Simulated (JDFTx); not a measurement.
An input for JDFTx (a modified build) (Co(111), CANDLE, water, 1 M KF; bohr, hartree) and the course of its log:

```
lattice \
  4.6946188891 2.3473094351 0.0000000000 \
  0.0000000000 4.0656592077 0.0000000000 \
  0.0000000000 0.0000000000 56.8807563512
coords-type Lattice
ion Co 0.0000000000 0.0000000000 -0.1010835780 0
ion Co 0.3333333333 0.3333333333 -0.0336945260 0
ion Co 0.6666666667 0.6666666667 0.0336945260 0
ion Co 0.0000000000 0.0000000000 0.1010835780 0
ion-species pseudo/co_pbe_v1.2.upf
elec-cutoff 20 100
elec-ex-corr gga-PBE
coulomb-interaction Slab 001
coulomb-truncation-embed 0 0 0
kpoint-folding 12 12 1
elec-smearing Fermi 0.004
elec-n-bands 48
spintype z-spin
elec-initial-magnetization 6.8 no
initial-magnetic-moments Co 1.7 1.7 1.7 1.7
electronic-scf nIterations 100 energyDiffThreshold 1e-08 mixFraction 0.3
fluid LinearPCM
pcm-variant CANDLE
fluid-solvent H2O
fluid-cation K+ 1
fluid-anion F- 1
fluid-minimize nIterations 400 knormThreshold 1e-11
wavefunction read vac.wfns
elec-initial-eigenvals vac.eigenvals
dump-name f0.$VAR
dump End State Ecomponents EigStats BandEigs Forces ElecDensity IonicPositions Fillings Kpoints Dtot FluidDebug BoundCharge FluidDensity
```

```
[one cycle in 5 is shown, and the last three; fluid-solver lines are left out]
	FillingsUpdate:  mu: -0.177002358  nElectrons: 68.000000  magneticMoment: [ Abs: 7.64865  Tot: +6.91829 ]
SCF: Cycle:  0   F: -594.750369081973531   dF: +1.983e-05   |Residual|: 1.885e-03   |deigs|: 1.202e-04
	FillingsUpdate:  mu: -0.175194290  nElectrons: 68.000000  magneticMoment: [ Abs: 7.64527  Tot: +6.91757 ]
SCF: Cycle:  5   F: -594.750405316821116   dF: -1.749e-06   |Residual|: 2.874e-04   |deigs|: 3.787e-04
	FillingsUpdate:  mu: -0.174260873  nElectrons: 68.000000  magneticMoment: [ Abs: 7.64648  Tot: +6.91716 ]
SCF: Cycle: 10   F: -594.750405474616514   dF: +6.183e-07   |Residual|: 3.601e-04   |deigs|: 1.009e-04
	FillingsUpdate:  mu: -0.174198777  nElectrons: 68.000000  magneticMoment: [ Abs: 7.64668  Tot: +6.91721 ]
SCF: Cycle: 15   F: -594.750406111334883   dF: +2.211e-08   |Residual|: 9.111e-05   |deigs|: 1.165e-04
	FillingsUpdate:  mu: -0.174119282  nElectrons: 68.000000  magneticMoment: [ Abs: 7.64661  Tot: +6.91730 ]
SCF: Cycle: 20   F: -594.750405895943913   dF: +2.956e-07   |Residual|: 2.600e-04   |deigs|: 6.435e-05
	FillingsUpdate:  mu: -0.174190159  nElectrons: 68.000000  magneticMoment: [ Abs: 7.64665  Tot: +6.91737 ]
SCF: Cycle: 25   F: -594.750405331869047   dF: +5.040e-07   |Residual|: 4.700e-04   |deigs|: 3.890e-05
	FillingsUpdate:  mu: -0.174205896  nElectrons: 68.000000  magneticMoment: [ Abs: 7.64665  Tot: +6.91738 ]
SCF: Cycle: 30   F: -594.750405037110568   dF: +1.935e-08   |Residual|: 5.230e-04   |deigs|: 2.251e-05
	FillingsUpdate:  mu: -0.174160191  nElectrons: 68.000000  magneticMoment: [ Abs: 7.64662  Tot: +6.91735 ]
SCF: Cycle: 35   F: -594.750406129018870   dF: +6.697e-08   |Residual|: 1.461e-04   |deigs|: 2.728e-05
	FillingsUpdate:  mu: -0.174159347  nElectrons: 68.000000  magneticMoment: [ Abs: 7.64663  Tot: +6.91736 ]
SCF: Cycle: 40   F: -594.750406142689371   dF: +4.831e-08   |Residual|: 1.379e-04   |deigs|: 3.490e-05
	FillingsUpdate:  mu: -0.174139352  nElectrons: 68.000000  magneticMoment: [ Abs: 7.64661  Tot: +6.91734 ]
SCF: Cycle: 45   F: -594.750406128438954   dF: +6.758e-08   |Residual|: 9.879e-05   |deigs|: 2.528e-05
	FillingsUpdate:  mu: -0.174128957  nElectrons: 68.000000  magneticMoment: [ Abs: 7.64661  Tot: +6.91734 ]
SCF: Cycle: 50   F: -594.750406040898952   dF: -8.582e-07   |Residual|: 1.526e-04   |deigs|: 5.253e-05
	FillingsUpdate:  mu: -0.174143037  nElectrons: 68.000000  magneticMoment: [ Abs: 7.64662  Tot: +6.91734 ]
SCF: Cycle: 55   F: -594.750406154490520   dF: +4.317e-08   |Residual|: 9.832e-05   |deigs|: 2.815e-05
	FillingsUpdate:  mu: -0.174146289  nElectrons: 68.000000  magneticMoment: [ Abs: 7.64661  Tot: +6.91735 ]
SCF: Cycle: 60   F: -594.750406197571806   dF: -8.402e-08   |Residual|: 6.824e-05   |deigs|: 2.853e-05
	FillingsUpdate:  mu: -0.174137033  nElectrons: 68.000000  magneticMoment: [ Abs: 7.64661  Tot: +6.91735 ]
SCF: Cycle: 65   F: -594.750406192492960   dF: -9.110e-07   |Residual|: 4.541e-05   |deigs|: 4.004e-05
	FillingsUpdate:  mu: -0.174132189  nElectrons: 68.000000  magneticMoment: [ Abs: 7.64665  Tot: +6.91735 ]
SCF: Cycle: 70   F: -594.750406151669040   dF: +2.317e-08   |Residual|: 6.683e-05   |deigs|: 2.011e-05
	FillingsUpdate:  mu: -0.174159926  nElectrons: 68.000000  magneticMoment: [ Abs: 7.64662  Tot: +6.91734 ]
SCF: Cycle: 75   F: -594.750406020013770   dF: +1.729e-07   |Residual|: 2.659e-04   |deigs|: 1.955e-05
	FillingsUpdate:  mu: -0.174112336  nElectrons: 68.000000  magneticMoment: [ Abs: 7.64663  Tot: +6.91734 ]
SCF: Cycle: 80   F: -594.750406102645684   dF: +3.389e-08   |Residual|: 1.046e-04   |deigs|: 3.507e-05
	FillingsUpdate:  mu: -0.174133590  nElectrons: 68.000000  magneticMoment: [ Abs: 7.64663  Tot: +6.91735 ]
SCF: Cycle: 85   F: -594.750406136566539   dF: -2.925e-09   |Residual|: 1.706e-04   |deigs|: 1.379e-05
	FillingsUpdate:  mu: -0.174135736  nElectrons: 68.000000  magneticMoment: [ Abs: 7.64663  Tot: +6.91734 ]
SCF: Cycle: 90   F: -594.750406196203244   dF: -2.317e-07   |Residual|: 4.532e-05   |deigs|: 2.146e-05
	FillingsUpdate:  mu: -0.174127863  nElectrons: 68.000000  magneticMoment: [ Abs: 7.64664  Tot: +6.91735 ]
SCF: Cycle: 95   F: -594.750406183340715   dF: -3.328e-09   |Residual|: 5.062e-05   |deigs|: 1.477e-05
	FillingsUpdate:  mu: -0.174145718  nElectrons: 68.000000  magneticMoment: [ Abs: 7.64664  Tot: +6.91735 ]
SCF: Cycle: 97   F: -594.750406164467336   dF: -9.862e-08   |Residual|: 1.322e-04   |deigs|: 3.085e-05
	FillingsUpdate:  mu: -0.174127251  nElectrons: 68.000000  magneticMoment: [ Abs: 7.64664  Tot: +6.91735 ]
SCF: Cycle: 98   F: -594.750406192106652   dF: -2.764e-08   |Residual|: 7.456e-05   |deigs|: 1.835e-05
	FillingsUpdate:  mu: -0.174181987  nElectrons: 68.000000  magneticMoment: [ Abs: 7.64663  Tot: +6.91735 ]
SCF: Cycle: 99   F: -594.750405351191262   dF: +8.409e-07   |Residual|: 4.891e-04   |deigs|: 5.398e-05
SCF: None of the convergence criteria satisfied after 100 iterations.
IonicMinimize: Iter:   0  F: -594.750405351191262  |grad|_K:  0.000e+00
IonicMinimize: Converged (|grad|_K<1.000000e-04).
```

This run gave no converged result. The loop ran out of cycles short of its threshold. It has stalled and not diverged: the last ten energies span 8e-07 Ha, so the total is near its end, but levels, forces and charges aren't shown converged.
